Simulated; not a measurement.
Someone proposes this structure and relaxes it. [Al(Me)(OH)2]+, ligands placed rigidly round Al1: trigonal planar.

```xyz
9

Al    -0.5471    -0.0082     0.0029
C      1.4473    -0.0082     0.0029
H      1.8310     0.9619    -0.3076
H      1.8486    -0.7617    -0.6695
H      1.8384    -0.1946     1.0011
O     -1.3703     1.4176     0.0029
H     -1.7988     2.2588    -0.0071
O     -1.3707    -1.4347     0.0029
H     -1.8784    -2.2308    -0.0284
```
Charge +1, spin multiplicity 2.

Question: Describe the outcome of relaxing it with PBE0/def2-TZVP, unrestricted.

Answer: After 61 energy evaluations the energy has fallen by 20.2 kcal/mol and the intended bonds are there, in a shape that is planar with angles of 105°, 108° and 148°. The end point (Cs): minimum.

Final distances Al1–C2 2.216 Å, Al1–O6 1.635 Å, Al1–O8 1.637 Å; angles at Al1 105, 108, 148°.

At the end point <S²> = 0.76. Bonds are judged by distance (1.2 times the sum of covalent radii, 1.32 for bridging hydrogen, 1.5 where pieces are held stiffly; atoms across a flat four-ring of two O, N, S or halogen bridges, and doubly bridged s-block atoms, are not joined).

The first relaxation and Hessian took about 14 core-minutes (a rough figure).
